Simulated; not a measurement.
# Ir(110) / 3 layers Rh(110) / Ir(110): resistance against film thickness

Aim: what a thin film of another metal adds to the resistance, first Ir(110) / 3 layers Rh(110) / Ir(110).

Method: plane-wave DFT, PBE, PAW files; ballistic transport by layer matching (Landauer), zero bias; PAW set soft_1.

## (1) Set-up

The cell holds 16 atoms: 13 Ir and 3 Rh. Its edges and angles: a = 2.715 Å, b = 3.839 Å, c = 21.605 Å, α = 90.0°, β = 90.0°, γ = 90.0°. It derives from Ir and Rh. Regions: lead, 13 atoms (13 Ir); films, 3 atoms (3 Rh). The structure is stacked along c, and the current runs across the ab planes.

## (2) With 3 layers

The film is laid into the lead at the lead's in-plane lattice, and the cell closes on the lead's own image. The mesh across the current, 26×20, is finer than the density's, because channels open and close sharply across the zone. Energies from -1 to 1 eV in steps of 0.036 eV cover the slope of the Fermi function at 300 K, so the program can form a conductance.

input.yaml

```yaml
crystal:
  lattice:
    - [2.7148657757, 0.0, 0.0]
    - [0.0, 3.8394, 0.0]
    - [0.0, 0.0, 21.6045089334]
  atoms:
    - { symbol: Ir, position: [0.0, 0.0, 0.0314154997] }
    - { symbol: Ir, position: [0.5, 0.5, 0.0942464991] }
    - { symbol: Ir, position: [0.0, 0.0, 0.1570774985] }
    - { symbol: Ir, position: [0.5, 0.5, 0.2199084979] }
    - { symbol: Ir, position: [0.0, 0.0, 0.2827394973] }
    - { symbol: Ir, position: [0.5, 0.5, 0.3455704967] }
    - { symbol: Rh, position: [0.0, 0.0, 0.407518831] }
    - { symbol: Rh, position: [0.5, 0.5, 0.4685845003] }
    - { symbol: Rh, position: [0.0, 0.0, 0.5296501696] }
    - { symbol: Ir, position: [0.5, 0.5, 0.5915985039] }
    - { symbol: Ir, position: [0.0, 0.0, 0.6544295033] }
    - { symbol: Ir, position: [0.5, 0.5, 0.7172605027] }
    - { symbol: Ir, position: [0.0, 0.0, 0.7800915021] }
    - { symbol: Ir, position: [0.5, 0.5, 0.8429225015] }
    - { symbol: Ir, position: [0.0, 0.0, 0.9057535009] }
    - { symbol: Ir, position: [0.5, 0.5, 0.9685845003] }
kpoints:
  mp_grid: { grid: [14, 10, 2] }
hamiltonian:
  xc: pbe
  pseudopotentials: { kind: paw, paw: { folder: soft_1 } }
scf:
  occupations: { method: fermi_dirac, width: 0.1 }
output:
  transmission: { leads: [[0, 1]], kmesh: [26, 20], e_range: [-1.0, 1.0], de: 0.036 }
  write_potential: true
  write_density: true
  volumetric_format: npy
  elf: true
```

Started as:

```console
> dft run input.yaml --threads 4 --pin off --max-ram 8192MiB --backend cpu --events-out ev --progress --plain --runs-dir out
```

Numbers of over 12 decimals in the logs are rounded to 6 here.

What it wrote:

```text
Engine: dft, x86_64-unknown-linux-gnu
Pseudopotentials: kind: paw
Pseudopotential: Ir, paw, valence charge 17, recommended cutoff 420 eV (normal), soft_1/Ir.paw
Pseudopotential: Rh, paw, valence charge 17, recommended cutoff 420 eV (normal), soft_1/Rh.paw
Functional definition: PBE
  parameter kappa = 0.804
  parameter beta = 0.066725
  exchange = pbe_x(kappa = kappa, mu = beta*pi^2/3)
  correlation = pbe_c(beta = beta)
Crystal: 16 atoms, lattice volume = 225.194 Å³
Basis set: ecut = 420 eV, 4441 PW (Γ)
Bands: 164, of which v1, the nominal top of the filled ones, is band 136 counted from 1 (135 counted from 0)
Symmetry: 8 space group operations
Space group: Pmmm (ITA 47), of the structure as read, at distance tolerance 6.1e-5 Å
k-points: 96 of 280
Non-local potential: Ir, projectors of the file, l = 0: 3, l = 1: 2, l = 2: 2, l = 3: 1
Non-local potential: Rh, projectors of the file, l = 0: 3, l = 1: 2, l = 2: 2, l = 3: 1
PAW form: soft (Blöchl's): semilocal exchange-correlation on the pseudo side does not see the compensation charge
PAW one-centre angular grid: Ir, 590 points (default); XC on 64 Gauss nodes
PAW one-centre angular grid: Rh, 590 points (default); XC on 64 Gauss nodes
Initial density: superposition of atomic densities (chi_scale 0.1, normalization cell, long waves of neutral atoms (reshape's long-wave potential 2.23 eV rms, cloud 2.83 Å wide))
Initial wavefunctions: pseudopotential atomic-orbital guess
Functional: x = pbe(κ = 0.804, μ = 0.219515), c = pbe(β = 0.066725)
SCF iter   1: F=—  HF=-174394.599201 eV  |F-HF|=—  |Δ(HF+E_count)|=         —  Δρ=1.33e-1  dr2=2.97e2  ethr=3.10e-3  ⟨swp⟩=5.1  Hψ=49312  notcnv=0  defer=232
preconditioner: auto → Kerker (q_TF=auto, 2.816 Å⁻¹)  [metal: Δε(μ)=0.001 eV  Ē_g=7.187 eV  σ=0.100 eV  W_gap=0.00  n_scr=70 (ndim 8)  ℏωp=29.7 eV  f_vac=0.000  D(μ)=16.18/eV (n_scr^D=190)]
SCF iter   2: F=—  HF=-174389.528776 eV  |F-HF|=—  |Δ(HF+E_count)|=    5.07e0  Δρ=6.69e-2  dr2=8.84e1  ethr=3.10e-3  ⟨swp⟩=2.0  Hψ=27623  notcnv=0  defer=512
SCF iter   3: F=—  HF=-174387.870742 eV  |F-HF|=—  |Δ(HF+E_count)|=    1.66e0  Δρ=1.05e-2  dr2=3.94e-1  ethr=3.10e-3  ⟨swp⟩=2.1  Hψ=22356  notcnv=0  defer=512
SCF iter   4: F=—  HF=-174387.828829 eV  |F-HF|=—  |Δ(HF+E_count)|=   4.19e-2  Δρ=6.68e-3  dr2=1.13e0  ethr=1.45e-4  ⟨swp⟩=2.0  Hψ=28048  notcnv=0  defer=540
SCF iter   5: F=—  HF=-174387.814286 eV  |F-HF|=—  |Δ(HF+E_count)|=   1.45e-2  Δρ=9.15e-4  dr2=3.48e-2  ethr=1.45e-4  ⟨swp⟩=1.0  Hψ=15190  notcnv=0  defer=540
SCF iter   6: F=—  HF=-174387.813469 eV  |F-HF|=—  |Δ(HF+E_count)|=   8.17e-4  Δρ=4.19e-4  dr2=6.98e-4  ethr=1.28e-5  ⟨swp⟩=1.0  Hψ=15190  notcnv=0  defer=540
SCF iter   7: F=—  HF=-174387.813411 eV  |F-HF|=—  |Δ(HF+E_count)|=   5.79e-5  Δρ=6.43e-5  dr2=5.34e-5  ethr=2.57e-7  ⟨swp⟩=2.0  Hψ=20012  notcnv=0  defer=540
SCF iter   8: F=—  HF=-174387.812657 eV  |F-HF|=—  |Δ(HF+E_count)|=   7.54e-4  Δρ=3.23e-5  dr2=1.67e-5  ethr=1.96e-8  ⟨swp⟩=1.0  Hψ=15229  notcnv=0  defer=540
SCF iter   9: F=—  HF=-174387.812656 eV  |F-HF|=—  |Δ(HF+E_count)|=   1.87e-7  Δρ=9.23e-6  dr2=1.88e-6  ethr=6.14e-9  ⟨swp⟩=1.0  Hψ=15190  notcnv=0  defer=540
SCF iter  10: F=-174387.812656 eV  HF=-174387.812656 eV  |F-HF|=1.43e-8  |Δ(HF+E_count)|=   2.08e-8  Δρ=9.24e-7  dr2=1.51e-8  ethr=3.68e-11  ⟨swp⟩=7.4  Hψ=40826  notcnv=0
SCF 1 converged in 10 iterations: F = -174387.812656 eV  dr2 = 1.51e-8
  greatest PAW one-centre occupation: 1.000 electrons in one spin orbital (limit 2), on the Rh atom at site 8 (counted from 0), in its partial waves of l = 0
transmission: 710 of 7084 steps passed
transmission: 1420 of 7084 steps passed
[...]
transmission: 7084 of 7084 steps passed
SCF converged after 10 iterations
Free energy (F): -174387.812656 eV
Harris-Foulkes:  -174387.812656 eV  (|F-HF|=1.43e-8)
Internal energy: -174387.264608 eV  (E = F + TS)
E sigma→0 (E₀):  -174387.538632 eV
Entropy (-TS):   -0.548048 eV (-34.253 meV/atom)
Fermi energy:    25.145757 eV
--- Per-component energies (eV) ---
  E_band       = -1330.004566
  E_kinetic    = 8638.368067
  E_local      = -18730.074627  (includes V_loc(G=0)·N_el)
  E_nonlocal   = 3362.551807
  E_hartree    = 7007.693610
  E_xc         = -3603.343608
  E_vxc        = -4103.336801  (∫ρ·V_xc dr)
  E_paw        = -131256.903577  (= ΣΔE_a)
  E_vpaw       = -4512.904103  (= ΣTr[D̂ρ^β])
  E_aug_tail   = 0.004651  (compensation charges beyond the density's cutoff)
  E_ewald      = -39805.560932
  E_smearing   = -0.548048  (= −TS)
  E_closure    = -0.000000  (closes the sum)
  Σ components = -174387.812656   (vs F -174387.812656, Δ=0.00e0)
--- Band table (eV; the first three rows and the last of 96) ---
  k-point 0: bands = [... 132 lower, 24.2677, 24.2849, 24.3233, 24.4336, 24.4567, 24.5083, 24.8427, 24.8698, ... 24 higher]
  k-point 1: bands = [... 132 lower, 24.1089, 24.1700, 24.3275, 24.3945, 24.8390, 24.9255, 25.1275, 25.1336, ... 24 higher]
  k-point 2: bands = [... 132 lower, 24.1053, 24.1432, 24.1917, 24.2442, 24.3863, 24.4386, 25.0914, 25.1113, ... 24 higher]
  k-point 95: bands = [... 132 lower, 25.8101, 25.8334, 25.8552, 25.9201, 25.9933, 26.0323, 26.0570, 26.0743, ... 24 higher]
--- Transmission ---
  basis      : 93 plane waves across, 46 finite elements along
  points     : 154, standing for a mesh of 26 x 20
  filling    : by the input's occupations and mesh, since the crystals that have channels conduct as metals do. If one of these is a semiconductor, that mesh has misplaced its level
  energies   : 56 from -1.000000 to 0.980000 eV about the Fermi level, 0.036000 eV apart; the leads are filled to 0.000000 eV, and channels, transmission and decay are at 0.008000 eV
  crystal 0  : Ir2, at the sites [0, 1], period 2.7149 Å, over 17.65 Å; its Hamiltonian steps by up to 0.7 meV
    offset         : up to 0.0000 Å between an atom of the period and one for which it stands
    filled         : 11.7 meV under the level at which it is neutral
    channels       : 2.761538e0 a spin
    conductance    : 2.0402e15 S/m² at 300 K; may be off by some 0.0 % by where its bands' edges are placed, 4.4 % from the k-mesh, 0.3 % from the distance to neutral
    slowest decay  : 0.0450 /Å at (0.5000, 0.2500)
  junction   : crystal 0 to crystal 0, 0.00 to 18.89 Å
    transmission   : 2.530029e0 a spin
    conductance    : 1.8769e15 S/m² at 300 K (1.8725e15 on every other point, 1.8752e15 on every other energy)
    error estimate : 0.1 % from the energy spacing and 0.0 % from band edges of the leads and from resonances (wavevectors taken as independent; lower de), 4.1 % from the k-mesh, 0.1 % from the steps of its leads' Hamiltonians or their offsets (lay more layers), 0.2 % from the distance to neutral
    resistance     : 4.2717e-5 Ω µm² beyond half of each lead's own
```

Wall time 12 min (4 threads of Intel Xeon Platinum 8375C at 2.90GHz (Ice Lake), shared host); peak memory 2.6 GiB; 45 min of CPU time.

In the SCF lines HF is the Harris–Foulkes energy and dr2 the Hartree energy of the density residual, in eV; the loop may stop once dr2 is under the threshold and the program's other checks hold. Hψ counts applications of the Hamiltonian.

Numbers from this step:

- free energy: -174387.8127 eV
- energy at zero smearing: -174387.5386 eV
- Fermi energy: 25.15 eV
- cell area: 10.42 Å²
- step of the lead's potential: 0.7 meV
- ballistic conductance of the lead: 2.04e15 S/m²
- estimated errors of the lead's conductance: 0, 4.4, 0.3 % (band edges, k-mesh, distance from neutral)
- lead conductance per cell: 2.745 G₀
- conductance of the junction: 1.88e15 S/m²
- junction conductance per cell: 2.525 G₀
- estimated errors of the junction's conductance: 0.1, 0, 4.1, 0.1, 0.2 % (energy step, band edges, k-mesh, leads' steps, distance from neutral)
- area resistance that the stack adds (contact term taken off, spin by spin): 0.04272 fΩ m²

Per spin. The transmission, zone mean by energy, zero at the Fermi level:

energy (eV), transmission, zone mean and a bar from the least value:
```
   -1.000       2.24 ##################
   -0.964       2.28 ####################
   -0.892       2.33 ######################
   -0.856       2.32 #####################
   -0.784       2.29 ####################
   -0.748       2.30 #####################
   -0.676       2.33 ######################
   -0.640       2.30 #####################
   -0.568       2.36 #######################
   -0.532       2.39 ########################
   -0.460       2.42 #########################
   -0.424       2.44 ##########################
   -0.352       2.47 ###########################
   -0.316       2.46 ###########################
   -0.244       2.49 ############################
   -0.208       2.46 ##########################
   -0.136       2.49 ############################
   -0.100       2.49 ############################
   -0.028       2.52 #############################
    0.008       2.53 #############################
    0.044       2.55 ##############################
    0.080       2.55 ##############################
    0.116       2.51 ############################
    0.188       2.50 ############################
    0.224       2.47 ###########################
    0.296       2.53 #############################
    0.332       2.52 #############################
    0.404       2.49 ###########################
    0.440       2.49 ############################
    0.512       2.47 ###########################
    0.548       2.46 ##########################
    0.620       2.40 ########################
    0.656       2.41 ########################
    0.728       2.36 #######################
    0.764       2.29 ####################
    0.836       2.15 ###############
    0.872       2.04 ###########
    0.944       1.82 ###
    0.980       1.75
```

Per spin. Open channels, zone mean, lead against energy, zero at the Fermi level:

| energy (eV) | open channels, zone mean, lead |
| --- | --- |
| -1.000 | 2.55 |
| -0.892 | 2.58 |
| -0.820 | 2.48 |
| -0.712 | 2.50 |
| -0.640 | 2.5 |
| -0.532 | 2.54 |
| -0.424 | 2.58 |
| -0.352 | 2.62 |
| -0.244 | 2.64 |
| -0.136 | 2.66 |
| -0.064 | 2.68 |
| 0.008 | 2.76 |
| 0.044 | 2.80 |
| 0.116 | 2.77 |
| 0.224 | 2.80 |
| 0.332 | 3.03 |
| 0.404 | 3.08 |
| 0.512 | 3.11 |
| 0.620 | 3.23 |
| 0.692 | 3.29 |
| 0.800 | 3.19 |
| 0.872 | 3.01 |
| 0.980 | 2.57 |

Transmission over k1 and k2. At 0.0080 eV from the Fermi level.

Ten even steps from '_' (0.00) to '@' (5.49):
```
______--**##++++++++++++**##**++++++++++++##**--____
______..**++######**++++++++++++++**######++**..____
________****######****++++++++++****######****______
____....----**************++**************----....__
__........------------**++++++**------------........
++++==....------------++++++++++------------....==++
******==..----------++++++**++++++----------..==****
%%==****..----------++++******++++----------..****==
@@@@%%**------------++++******++++------------**%%@@
@@@@@@****==------++++++******++++++------==****@@@@
@@@@%%**------------++++******++++------------**%%@@
%%==****..----------++++******++++----------..****==
******==..----------++++++**++++++----------..==****
++++==....------------++++++++++------------....==++
__........------------**++++++**------------........
____....----**************++**************----....__
________****######****++++++++++****######****______
______..**++######**++++++++++++++**######++**..____
______--**##++++++++++++**##**++++++++++++##**--____
______==**####--------****##****--------####**==____
```
Columns: k1 (b1) from -0.5 to 0.462; rows upwards: k2 (b2) from -0.5 to 0.45.

Open channels over k1 and k2. At 0.0080 eV from the Fermi level.

Ten even steps from '_' (0.00) to '@' (6.00):
```
______******++++++++++++******++++++++++++******____
______--**++********++++++++++++++********++**--____
________**************++++++++++**************______
____....--****************++****************--....__
__........------------**++++++**------------........
****++....------------++++++++++------------....++**
******++..----------**++++**++++**----------..++****
@@******..----------++++******++++----------..******
@@@@@@**++----------++++******++++----------++**@@@@
@@@@@@******------++++**********++++------******@@@@
@@@@@@**++----------++++******++++----------++**@@@@
@@******..----------++++******++++----------..******
******++..----------**++++**++++**----------..++****
****++....------------++++++++++------------....++**
__........------------**++++++**------------........
____....--****************++****************--....__
________**************++++++++++**************______
______--**++********++++++++++++++********++**--____
______******++++++++++++******++++++++++++******____
______********--------**********--------********____
```
Columns: k1 (b1) from -0.5 to 0.462; rows upwards: k2 (b2) from -0.5 to 0.45.

ELF in the ca plane at fractional y = 0.000, with atoms of Ir and Rh within 0.2 Å of it. It is the smooth field of the valence electrons, not physical close to the nuclei.

Values, 5 rows by 16 columns, each cell a mean:
```
0.55 0.45 0.38 0.57 0.37 0.46 0.54 0.28 0.59 0.48 0.33 0.67 0.33 0.46 0.54 0.31
0.37 0.29 0.25 0.38 0.24 0.30 0.36 0.21 0.30 0.27 0.22 0.34 0.21 0.30 0.36 0.22
0.31 0.24 0.21 0.32 0.20 0.25 0.30 0.18 0.23 0.22 0.20 0.24 0.18 0.25 0.30 0.18
0.46 0.35 0.29 0.48 0.29 0.36 0.45 0.23 0.41 0.34 0.25 0.47 0.25 0.36 0.45 0.25
0.53 0.46 0.40 0.53 0.39 0.47 0.52 0.30 0.64 0.52 0.35 0.71 0.36 0.47 0.52 0.33
```
Columns run along c (16.0 Å, from fractional 0.01 to 0.75 of the cell), rows up along a (2.7 Å). Atoms in or near the plane, at fractional coordinates: Ir at (0.03, 0.00), Ir at (0.16, 0.00), Ir at (0.28, 0.00), Rh at (0.41, 0.00), Rh at (0.53, 0.00), Ir at (0.65, 0.00).

Electrostatic potential energy in the ca plane at fractional y = 0.000, with atoms of Ir and Rh within 0.2 Å of it. With pseudopotentials it is smooth inside the atoms' cores, unlike the true potential.

Values in eV, 5 rows by 16 columns, each cell a mean:
```
-35  -8   7 -41   9 -11 -33  18 -28 -12  10 -39  10 -10 -34  19
  7  18  22   4  23  17   8  25  11  17  24   7  24  17   8  25
 21  24  26  20  26  24  21  27  23  25  27  22  27  24  21  27
 -9   9  18 -13  19   7  -7  23  -3   7  20 -10  20   8  -8  23
-43 -14   3 -48   5 -17 -41  16 -36 -19   6 -48   6 -17 -41  16
```
Columns run along c (16.0 Å, from fractional 0.01 to 0.75 of the cell; values clipped at the 3rd and 97th percentile), rows up along a (2.7 Å). Atoms in or near the plane, at fractional coordinates: Ir at (0.03, 0.00), Ir at (0.16, 0.00), Ir at (0.28, 0.00), Rh at (0.41, 0.00), Rh at (0.53, 0.00), Ir at (0.65, 0.00).

Valence density in the ca plane at fractional y = 0.000, with atoms of Ir and Rh within 0.2 Å of it. It is the smooth field of the valence electrons, not physical close to the nuclei.

Values in e/Å³, 5 rows by 16 columns, each cell a mean:
```
 6  3  1  7  1  3  5  1  6  4  1  8  1  3  6  1
 1  1  0  1  0  1  1  0  1  1  0  1  0  1  1  0
 0  0  0  0  0  0  0  0  0  0  0  0  0  0  0  0
 2  1  1  3  1  1  2  0  2  1  1  3  1  1  2  0
 7  3  2  8  1  4  7  1  8  5  2 10  2  4  7  1
```
Columns run along c (16.0 Å, from fractional 0.01 to 0.75 of the cell), rows up along a (2.7 Å). Atoms in or near the plane, at fractional coordinates: Ir at (0.03, 0.00), Ir at (0.16, 0.00), Ir at (0.28, 0.00), Rh at (0.41, 0.00), Rh at (0.53, 0.00), Ir at (0.65, 0.00).

The lead's potential steps by 0.7 meV from period to period, small in itself. The program estimates the junction's conductance to 4.1 % from the k-mesh, 0.2 % from the leads' distance from neutral and 0.1 % from their steps.

By hand: 1/G − 1/G_lead = 1/1.877 − 1/2.040 = 0.0426 fΩ m² with G in 10¹⁵ S/m².

(Part 1 of 2 ends here.)

[Logs are printed without paths, hosts, clocks, repeated set-up lines and the standing remarks that a program may print on its own settings, such as how far it seeks lower states.]

[Hosts, paths, dates, database ids (printed as entryN), source tags and the programs' standing remarks are cut or masked in the printed files.]
